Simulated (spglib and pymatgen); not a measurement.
This cell was written in a non-standard basis with a shifted origin.

```
TbGePd
1.0
    2.21326    10.58757    -3.82330
    4.42652     0.00000     0.00000
    2.21326   -10.58757    -3.82330
Ge Pd Tb
6 6 6
Direct
  0.28540   0.33230   0.19747
  0.96410   0.01290   0.15757
  0.81580   0.33230   0.66707
  0.43410   0.01350   0.68637
  0.30470   0.01350   0.81577
  0.77590   0.01290   0.34577
  0.64640   0.00280   0.49547
  0.11380   0.00280   0.02807
  0.14540   0.34150   0.31907
  0.93740   0.34150   0.52707
  0.61000   0.34460   0.84827
  0.46660   0.34460   0.99167
  0.84030   0.70990   0.88737
  0.50570   0.70990   0.22197
  0.08360   0.63310   0.79767
  0.74980   0.63310   0.13147
  0.16670   0.71620   0.54837
  0.41600   0.63310   0.46527
```

Task: Find the space group, the conventional cell and the occupied Wyckoff positions.

Result: Orthorhombic, point group mm2, Pearson symbol oI36; the primitive cell holds 18 atoms. Sites, in one of the equivalent choices of origin:

Space group Imm2 (No. 44); a = 4.427 Å, b = 21.175 Å, c = 7.647 Å, α = β = γ = 90.00°

```json
[
 {"atom": "Tb", "site": "2a", "symmetry": "mm2", "x": "0.0000", "y": "0.0000", "z": "0.4648"},
 {"atom": "Tb", "site": "4d", "symmetry": "m..", "x": "0.0000", "y": "0.3338", "z": "0.4648"},
 {"atom": "Tb", "site": "2b", "symmetry": "mm2", "x": "0.5000", "y": "0.0000", "z": "0.0479"},
 {"atom": "Tb", "site": "4d", "symmetry": "m..", "x": "0.0000", "y": "0.1673", "z": "0.5416"},
 {"atom": "Ge", "site": "4d", "symmetry": "m..", "x": "0.0000", "y": "0.0647", "z": "0.8452"},
 {"atom": "Ge", "site": "4d", "symmetry": "m..", "x": "0.0000", "y": "0.2348", "z": "0.1640"},
 {"atom": "Ge", "site": "4d", "symmetry": "m..", "x": "0.5000", "y": "0.0941", "z": "0.3446"},
 {"atom": "Pd", "site": "4d", "symmetry": "m..", "x": "0.0000", "y": "0.1040", "z": "0.1732"},
 {"atom": "Pd", "site": "4d", "symmetry": "m..", "x": "0.5000", "y": "0.2337", "z": "0.3345"},
 {"atom": "Pd", "site": "4d", "symmetry": "m..", "x": "0.0000", "y": "0.4283", "z": "0.1763"}
]
```

Structure: Materials Project mp-1189420, relaxed with DFT. By spglib and pymatgen, symprec 0.01 Å.
